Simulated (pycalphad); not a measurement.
# Phase fractions of Mg-6.225Al-0.4922Cu (wt.%)

Source of the numbers: pycalphad with the COST 507 light-alloy database (1999); pressure 1 atm. The data set is of 1999 and partly superseded. Amounts are mole fractions of atoms. Kinetics are ignored, which matters at the lower temperatures.

| T (K) | liquid | hcp | LAVES_C36 | QPHASE | TAU | ALMG_GAMMA |
|---|---|---|---|---|---|---|
| 890 | 1.000 | - | - | - | - | - |
| 850 | 0.273 | 0.727 | - | - | - | - |
| 810 | 0.092 | 0.908 | - | - | - | - |
| 770 | 0.040 | 0.960 | - | - | - | - |
| 730 | - | 0.994 | 0.006 | - | - | - |
| 690 | - | 0.990 | - | 0.010 | - | - |
| 650 | - | 0.990 | - | 0.010 | - | - |
| 610 | - | 0.990 | - | 0.010 | - | - |
| 570 | - | 0.984 | - | 0.002 | 0.014 | - |
| 530 | - | 0.968 | - | - | 0.020 | 0.012 |
| 490 | - | 0.939 | - | - | 0.019 | 0.042 |
| 450 | - | 0.916 | - | - | 0.019 | 0.065 |
| 410 | - | 0.899 | - | - | 0.019 | 0.082 |
| 370 | - | 0.887 | - | - | 0.019 | 0.095 |

Database names, with the compositions (at.%) that they take in these runs: LAVES_C36: Al 36 Mg 33 Cu 30; QPHASE: Al 44 Mg 37 Cu 19; TAU: Al 48-50 Mg 40 Cu 10; ALMG_GAMMA: Mg 59 Al 41.
